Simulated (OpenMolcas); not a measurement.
System: [TiI4]2-, a model complex in vacuum: tetrahedral, Ti–I 2.75 Å; shape imposed, not necessarily the one it adopts.

Computed with state-averaged CASSCF(2,5) on the 3d orbitals, ANO-RCC-VDZP on Ti and ANO-RCC-VDZ on I, scalar-relativistic DKH2, RICD integrals (OpenMolcas), spin-orbit RASSI and SINGLE_ANISO.

The g values of the spin multiplet S = 1 is 1.871 (isotropic) and the χT at 300 K comes out as 1.07 cm³ K/mol. The χT at 10 K is 0.88 cm³ K/mol.

Susceptibility in zero field and powder magnetisation at 2 K:

| T (K) | χT (cm³ K/mol) |
|---|---|
| 10 | 0.88 |
| 40 | 0.90 |
| 70 | 0.92 |
| 100 | 0.94 |
| 130 | 0.96 |
| 160 | 0.98 |
| 190 | 1.00 |
| 220 | 1.02 |
| 250 | 1.04 |
| 280 | 1.05 |

| B (T) | M (μB) |
|---|---|
| 1 | 0.74 |
| 2 | 1.26 |
| 3 | 1.56 |
| 4 | 1.71 |
| 5 | 1.79 |
| 6 | 1.83 |
| 7 | 1.86 |

No ligand orbital and no second metal shell is active in the minimal space. Bond lengths were set by rule and not optimised; energies are vertical at this geometry. CASSCF on this space leaves out dynamic correlation. Anions stand alone here, with no counter-ions or solvent.
